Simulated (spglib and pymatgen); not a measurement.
# Ba2CaGa2CuF14: a form to analyse

```cif
data_Ba8Ca4Cu4F56Ga8
_chemical_formula_sum 'Ba8 Ca4 Ga8 Cu4 F56'
_space_group_name_H-M_alt 'C2/c'
_space_group_IT_number 15
_space_group_name_Hall '-C 2yc'
_cell_length_a 13.78035
_cell_length_b 5.33287
_cell_length_c 14.70237
_cell_angle_alpha 90.000
_cell_angle_beta 91.746
_cell_angle_gamma 90.000
loop_
_atom_site_label
_atom_site_type_symbol
_atom_site_symmetry_multiplicity
_atom_site_Wyckoff_symbol
_atom_site_fract_x
_atom_site_fract_y
_atom_site_fract_z
_atom_site_occupancy
Ba1 Ba 8 f 0.30870 0.06190 0.37990 1
Ca1 Ca 4 e 0.00000 0.07790 0.25000 1
Ga1 Ga 8 f 0.38040 0.02030 0.12410 1
Cu1 Cu 4 a 0.00000 0.00000 0.00000 1
F1 F 8 f 0.05520 0.06080 0.61570 1
F2 F 8 f 0.13210 0.22980 0.45300 1
F3 F 8 f 0.41570 0.20500 0.01890 1
F4 F 8 f 0.37740 0.29300 0.20580 1
F5 F 8 f 0.00820 0.43150 0.15520 1
F6 F 8 f 0.15820 0.30010 0.27790 1
F7 F 8 f 0.24940 0.07730 0.09220 1
```

Task: List the strongest reflections for Cu Kα radiation (λ = 1.54184 Å).

Result: Simulated powder pattern, Cu Kα, λ = 1.54184 Å (kinematic, ideal powder, no thermal factors, no anomalous dispersion; the 30 strongest lines at most, above 1 %, up to 2θ = 90°):

```tsv
2θ (°)	d (Å)	I/Imax (%)	hkl
17.84	4.973	13	(110)
21.69	4.098	13	(112)
24.23	3.674	30	(004)
25.60	3.479	100	(310)
26.46	3.368	7.9	(311)
27.16	3.283	24	(-2 0 4)
27.87	3.201	14	(204)
28.12	3.173	35	(-3 1 2)
28.28	3.155	9.0	(-4 0 2)
28.64	3.117	12	(312)
28.97	3.082	16	(402)
30.08	2.971	34	(-1 1 4)
30.41	2.940	31	(114)
33.61	2.666	20	(020)
35.11	2.556	8.8	(-3 1 4)
35.96	2.498	10	(314)
39.42	2.286	11	(206)
40.82	2.210	14	(-6 0 2)
40.88	2.207	15	(223)
41.57	2.172	21	(602)
41.86	2.158	24	(024)
43.89	2.063	13	(-5 1 4)
44.76	2.025	11	(-3 1 6)
49.63	1.837	14	(008)
51.38	1.778	15	(712)
53.87	1.702	10	(-6 2 2)
56.07	1.640	12	(-3 1 8)
57.25	1.609	12	(318)
61.28	1.513	11	(028)
66.66	1.403	9.0	(626)
```

Structure: Materials Project mp-1214730, relaxed with DFT. Analysis: spglib and pymatgen, 0.01 Å.
